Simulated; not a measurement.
```
CELL_PARAMETERS angstrom
      0.00000     2.51571     2.51571
      2.51571     0.00000     2.51571
      2.51571     2.51571     0.00000
ATOMIC_POSITIONS crystal
  Al 0.00000 0.00000 0.00000
  P  0.50000 0.50000 0.50000
```

Question: Compute the reciprocal basis b1, b2, b3 (a_i·b_j = 2π δ_ij).

Answer: rows in 1/Å:
```
-1.2488   1.2488   1.2488
 1.2488  -1.2488   1.2488
 1.2488   1.2488  -1.2488
```

Zone volume 7.790 Å⁻³.

Question: Reduce the Γ-centred 8×8×8 Monkhorst–Pack mesh by symmetry and time reversal: how many points are left?

Answer: 29 of 512.

Relaxed structure: PBEsol, not spin-polarised, no dispersion term. This is a model phase: the elements were set into a structure type, and it need not exist. (spglib and pymatgen; tolerance 0.01 Å.)
